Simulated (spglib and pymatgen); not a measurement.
```cif
data_C16B4Na4O32
_chemical_formula_sum 'Na4 B4 C16 O32'
_space_group_name_H-M_alt 'Cmcm'
_space_group_IT_number 63
_space_group_name_Hall '-C 2c 2'
_cell_length_a 8.36736
_cell_length_b 10.44362
_cell_length_c 8.03953
_cell_angle_alpha 90.000
_cell_angle_beta 90.000
_cell_angle_gamma 90.000
loop_
_atom_site_label
_atom_site_type_symbol
_atom_site_symmetry_multiplicity
_atom_site_Wyckoff_symbol
_atom_site_fract_x
_atom_site_fract_y
_atom_site_fract_z
_atom_site_occupancy
Na1 Na 4 c 0.00000 0.07110 0.25000 1
B1 B 4 c 0.00000 0.56970 0.25000 1
C1 C 8 f 0.00000 0.22330 0.65450 1
C2 C 8 g 0.09190 0.36250 0.25000 1
O1 O 8 f 0.00000 0.12770 0.56700 1
O2 O 8 g 0.14180 0.48340 0.25000 1
O3 O 8 f 0.00000 0.65560 0.10310 1
O4 O 8 g 0.17480 0.26640 0.25000 1
```

Problem. Decompose the zone-centre vibrations into irreducible representations and say which are IR or Raman active.

Solution. Point group mmm, 28 atoms in the primitive cell, 84 modes. Γ = 14Ag + 11B1g + 6B2g + 11B3g + 6Au + 11B1u + 14B2u + 11B3u. Acoustic: B1u + B2u + B3u. IR active: 10B1u + 13B2u + 10B3u. Raman active: 14Ag + 11B1g + 6B2g + 11B3g. Silent: 6Au. (Labels as in phonopy's character tables, standard setting.)

Problem. Which tensor components does the point group allow?

Solution. 
```
Item                                                                                   Result
------------------------  -------------------------------------------------------------------
Point group                                                                               mmm
Centre of inversion                                                                       yes
Chiral (Sohncke) group                                                                     no
Spontaneous polarisation                                                            forbidden
Dielectric tensor                                       3 independent; non-zero ε11, ε22, ε33
Piezoelectric tensor                                                                 all zero
Elastic tensor            9 independent; non-zero C11, C12, C13, C22, C23, C33, C44, C55, C66
```

(Cartesian frame: a along x, b in the xy plane; Voigt indices.)

Coordinates from mp-559618 of the Materials Project (computed, not measured). Worked out with spglib and pymatgen to 0.01 Å.
